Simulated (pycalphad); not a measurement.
All values are pycalphad results on the COST 507 light-alloy database (1999) (1 atm), not direct measurements. The data set is of 1999 and partly superseded. Kinetics are ignored, which matters at the lower temperatures.

Mg-10.62Li (at.%): equilibrium cooling sequence

```
T (°C)  phases above  phases below
------  ------------  ------------
626.9         liquid  hcp + liquid
618.5   hcp + liquid           hcp
```

Changes were sought between steps of 25 K, so a narrower field can be missed.
